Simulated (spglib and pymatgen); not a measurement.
Space group P4/mbm (No. 127); a = b = 9.2469 Å, c = 3.1339 Å, α = β = γ = 90.00°

```json
[
 {"atom": "Sc", "site": "4g", "symmetry": "m.2m", "x": "0.3246", "y": "0.1754", "z": "0.0000"},
 {"atom": "Si", "site": "2a", "symmetry": "4/m..", "x": "0.0000", "y": "0.0000", "z": "0.0000"},
 {"atom": "B", "site": "4g", "symmetry": "m.2m", "x": "0.1235", "y": "0.3765", "z": "0.0000"},
 {"atom": "Ir", "site": "2c", "symmetry": "m.mm", "x": "0.0000", "y": "0.5000", "z": "0.5000"},
 {"atom": "Ir", "site": "8j", "symmetry": "m..", "x": "0.0701", "y": "0.2123", "z": "0.5000"}
]
```

Question: Generate every atomic position in the conventional cell.

Answer: 20 atoms, in fractional coordinates:

```tsv
atom	x	y	z
Sc	0.1754	0.6754	0.0000
Sc	0.3246	0.1754	0.0000
Sc	0.6754	0.8246	0.0000
Sc	0.8246	0.3246	0.0000
Si	0.0000	0.0000	0.0000
Si	0.5000	0.5000	0.0000
B	0.1235	0.3765	0.0000
B	0.3765	0.8765	0.0000
B	0.6235	0.1235	0.0000
B	0.8765	0.6235	0.0000
Ir	0.0000	0.5000	0.5000
Ir	0.5000	0.0000	0.5000
Ir	0.0701	0.2123	0.5000
Ir	0.2123	0.9299	0.5000
Ir	0.2877	0.4299	0.5000
Ir	0.4299	0.7123	0.5000
Ir	0.5701	0.2877	0.5000
Ir	0.7123	0.5701	0.5000
Ir	0.7877	0.0701	0.5000
Ir	0.9299	0.7877	0.5000
```

The structure is the DFT-relaxed one (GGA, GGA+U or r2SCAN) of Materials Project entry mp-22014. Worked out with spglib and pymatgen to 0.01 Å.
